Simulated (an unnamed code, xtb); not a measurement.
One start relaxed at several levels (xtb for GFN2-xTB, else the unnamed code in def2-TZVP; the unnamed code runs restricted): Zn2(CH3)2, start arrangement: twisted.

```xyz
10

Zn     0.4721    -1.5683    -0.4910
Zn     1.2261     0.0300     1.1913
C      0.1658    -0.6400    -2.2120
H      0.3897     0.4206    -2.0981
H      0.8141    -1.0677    -2.9764
H     -0.8752    -0.7612    -2.5104
C     -0.3332     0.7917     2.1430
H     -1.2502     0.3589     1.7432
H     -0.2576     0.5636     3.2058
H     -0.3515     1.8724     2.0045
```
Charge 0, spin multiplicity 1.

Bonds are judged by distance (1.2 times the sum of covalent radii, 1.32 for bridging hydrogen, 1.5 where pieces are held stiffly; atoms across a flat four-ring of two O, N, S or halogen bridges, and doubly bridged s-block atoms, are not joined).

| level | first stationary point | lowering from it (kcal/mol) | final structure | point group | C–Zn bonds (Å) | Zn–Zn bonds (Å) | C–H bonds (Å) | lowest mode (cm⁻¹) | rough cost (core-s, shared machine) |
|---|---|---|---|---|---|---|---|---|---|
| GFN2-xTB | very flat minimum (lowest mode 7i cm⁻¹; its symmetry is not resolved) | 0.0 | network as at the start; three-dimensional, 9 bonds (2 C with 4 neighbours, 2 Zn with 2 neighbours) | D3 | 2.101 | 2.460 | 1.089 | 7i | - |
| PBE0-D3(BJ) | very flat minimum (lowest mode 7i cm⁻¹; its symmetry is not resolved) | 0.0 | network as at the start; three-dimensional, 9 bonds (2 C with 4 neighbours, 2 Zn with 2 neighbours) | D3 | 1.969 | 2.436 | 1.094 | 7i | 600 |

GFN2-xTB: Another start of this set ends 15.9 kcal/mol lower at this level (three-dimensional, 9 bonds (2 C with 4 neighbours, 1 Zn with 1 neighbour, 1 Zn with 3 neighbours); C2v).
